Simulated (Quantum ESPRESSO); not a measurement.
```xyz
8
Lattice="3.6370 0.0000 0.0000 -1.8185 3.1498 0.0000 0.0000 0.0000 16.3684" Properties=species:S:1:pos:R:3 pbc="T T T"
K      0.0000     0.0000     8.1842
K      0.0000     0.0000     0.0000
Nb     0.0000     0.0000    12.2763
Nb     0.0000     0.0000     4.0921
Se     1.8185     1.0499    10.6467
Se     0.0000     2.0998     5.7217
Se     0.0000     2.0998     2.4625
Se     1.8185     1.0499    13.9060
```
The geometry is a computed Materials Project entry, not a measured one. It is KNbSe2 in P6₃/mmc; whether this form has been observed was not checked. Stability against distortions was not tested. Forces on the atoms reach 0.11 eV/Å at this level. The run has no spin polarisation.

A lattice sum over point charges, one formal value an element (K +1, Nb +3, Se -2), with no Sternheimer factor, costs far less than a self-consistent run. Taken along the main axis of each site's self-consistent tensor, it gives:

| site | V along that axis, point charges (a.u.) |
|---|---|
| K (atoms 1, 2) | -0.019 |
| Nb (atoms 3, 4) | -0.043 |
| Se (atoms 5, 6, 7, 8) | 0.018 |

### Question
How do the values of PBE PAW (JTH datasets; density from pw.x of a modified build of Quantum ESPRESSO, gradients reconstructed from it by a script) compare?

### Answer
```tsv
site	Vzz, PAW (a.u.)	PAW over point charges
K	-0.389	20
Nb	-0.448	10
Se	-0.339	-19
```
Along that axis the sign differs on Se.  Cores are frozen. Against all-electron runs on small test molecules, this scheme's |Vzz| missed by +10 % on K. Nb, Se had no test against all-electron runs.
